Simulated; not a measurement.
Consider the formation energy of HC (I2₁3) from the elements. Reaction: C (graphite) + 1/2 H2 (gas) → HC (I2₁3). A negative value means that the right-hand side lies lower. The value is per atom of the solid.

HC (I2₁3), 8 atoms in the cell; this is a structure built by hand that this text hasn't matched to a measured one, k-point mesh 10×10×10 on the run's own vectors.
```
CH
1.0
   -2.14543     2.14543     2.14543
    2.14543    -2.14543     2.14543
    2.14543     2.14543    -2.14543
C H
4 4
Direct
  0.32295   0.32295   0.32295
  0.50000   0.00000   0.17705
  0.00000   0.17705   0.50000
  0.17705   0.50000   0.00000
  0.61542   0.61542   0.61542
  0.50000   0.00000   0.88458
  0.00000   0.88458   0.50000
  0.88458   0.50000   0.00000
```

C (graphite, P6₃/mmc), 4 atoms in the cell, k-point mesh 18×18×6 on the run's own vectors. Conventional cell: a = b = 2.4650 Å, c = 6.7419 Å, α = β = 90.00°, γ = 120.00°.

An isolated H2 molecule (singlet) in a box of 11 × 11 × 13 Å.

Computed with an electronic-structure code (plane waves, PAW), the program's default PAW set, cutoff 420 eV, 500 eV for r2SCAN. The structures are at rest with PBE+D3(BJ); other levels are single points on them. HSE06 runs on coarser k-point meshes, mended by the PBE difference between the two meshes. Some cells are metallic or hold partly filled levels, where a hybrid on a coarse mesh is less sure. Neutral cells; Fermi-Dirac smearing of at most 0.05 eV in the solids, energies taken to zero width. The lattices are those relaxed with PBE+D3(BJ), so at other levels the solids can be strained, which adds to the spread. A dispersion term (D3(BJ), or D4 for r2SCAN) was computed beside these levels and is taken off wherever the name lacks it. Nuclei at rest; no vibrational terms. The structures are the rest points that the relaxations reached, not proven lowest.

Task: Estimate the value that r2SCAN+D4 returns for this input.

Result: 0.13 eV/atom, for C (graphite) + 1/2 H2 (gas) → HC (I2₁3).

Task: What do the other levels give, and how wide is the spread?

Result: 
```json
[
 {"Level": "PBE+D3(BJ)", "value (eV/atom)": "0.11", "less r2SCAN+D4": "-0.02"},
 {"Level": "r2SCAN", "value (eV/atom)": "0.14", "less r2SCAN+D4": "0.01"},
 {"Level": "HSE06", "value (eV/atom)": "0.12", "less r2SCAN+D4": "-0.01"}
]
```

The levels span 0.03 eV/atom, from PBE+D3(BJ) (0.11) to r2SCAN (0.14).

The program is an electronic-structure code.
